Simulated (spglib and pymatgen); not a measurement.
```yaml
crystal:
  lattice:
    - [6.83718, 0.00000, 0.00000]
    - [-1.28437, 8.18228, 0.00000]
    - [-0.47478, -1.80431, 8.17135]
  atoms:
    - { symbol: W, position: [0.15323, 0.21756, 0.76163] }
    - { symbol: W, position: [0.84677, 0.78244, 0.23837] }
    - { symbol: S, position: [0.32849, 0.28780, 0.98728] }
    - { symbol: S, position: [0.67151, 0.71220, 0.01272] }
    - { symbol: Cl, position: [0.83992, 0.12521, 0.82906] }
    - { symbol: Cl, position: [0.16008, 0.87479, 0.17094] }
    - { symbol: Cl, position: [0.82540, 0.06159, 0.32772] }
    - { symbol: Cl, position: [0.17460, 0.93841, 0.67228] }
    - { symbol: Cl, position: [0.37232, 0.27062, 0.57318] }
    - { symbol: Cl, position: [0.62768, 0.72938, 0.42682] }
    - { symbol: Cl, position: [0.03865, 0.45782, 0.73258] }
    - { symbol: Cl, position: [0.96135, 0.54218, 0.26742] }
```

Question: Give it as an XYZ file.

Answer: 
```xyz
12
Lattice="6.8372 0.0000 0.0000 -1.2844 8.1823 0.0000 -0.4748 -1.8043 8.1713" Properties=species:S:1:pos:R:3 pbc="T T T"
W      0.4066     0.4059     6.2235
W      4.6714     5.9721     1.9478
S      1.4076     0.5735     8.0674
S      3.6705     5.8045     0.1039
Cl     5.1882    -0.4714     6.7745
Cl    -0.1102     6.8493     1.3968
Cl     5.4087    -0.0874     2.6779
Cl    -0.3307     6.4653     5.4934
Cl     1.9259     1.1801     4.6837
Cl     3.1521     5.1979     3.4877
Cl    -0.6716     2.4242     5.9862
Cl     5.7496     3.9538     2.1852
```

Structure: Materials Project mp-2422943, relaxed with DFT. (spglib and pymatgen; tolerance 0.01 Å.)
